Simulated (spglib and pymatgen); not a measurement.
```cif
data_Cs4Li2Mn2O8
_chemical_formula_sum 'Cs4 Li2 Mn2 O8'
_space_group_name_H-M_alt 'P 1'
_space_group_IT_number 1
_cell_length_a 6.90173
_cell_length_b 6.90173
_cell_length_c 8.31034
_cell_angle_alpha 90.000
_cell_angle_beta 90.000
_cell_angle_gamma 127.729
loop_
_space_group_symop_operation_xyz
  'x, y, z'
loop_
_atom_site_label
_atom_site_type_symbol
_atom_site_fract_x
_atom_site_fract_y
_atom_site_fract_z
_atom_site_occupancy
Cs1 Cs 0.39350 0.60650 0.54510 1
Cs2 Cs 0.60650 0.39350 0.04510 1
Cs3 Cs 0.07360 0.92640 0.41060 1
Cs4 Cs 0.92640 0.07360 0.91060 1
Li1 Li 0.20790 0.79210 0.82700 1
Li2 Li 0.79210 0.20790 0.32700 1
Mn1 Mn 0.69860 0.30140 0.60790 1
Mn2 Mn 0.30140 0.69860 0.10790 1
O1 O 0.36060 0.63940 0.91910 1
O2 O 0.63940 0.36060 0.41910 1
O3 O 0.83520 0.16480 0.56100 1
O4 O 0.16480 0.83520 0.06100 1
O5 O 0.10240 0.42940 0.21070 1
O6 O 0.89760 0.57060 0.71070 1
O7 O 0.57060 0.89760 0.21070 1
O8 O 0.42940 0.10240 0.71070 1
```

Task: Determine the space group and list the independent atoms.

Result: Orthorhombic, point group mm2, Pearson symbol oS32; the primitive cell holds 16 atoms. Sites, in one of the equivalent choices of origin:

Space group Cmc2₁ (No. 36); a = 6.0804 Å, b = 12.3921 Å, c = 8.3103 Å, α = β = γ = 90.00°

```tsv
atom	site	symmetry	x	y	z
Cs	4a	m..	0.0000	0.6065	0.4549
Cs	4a	m..	0.0000	0.0736	0.0894
Li	4a	m..	0.0000	0.2079	0.6730
Mn	4a	m..	0.0000	0.3014	0.3921
O	4a	m..	0.0000	0.6394	0.0809
O	4a	m..	0.0000	0.1648	0.4390
O	8b	1	0.2341	0.3365	0.2893
```

The structure is the DFT-relaxed one (GGA, GGA+U or r2SCAN) of Materials Project entry mp-18722. Worked out with spglib and pymatgen to 0.01 Å.
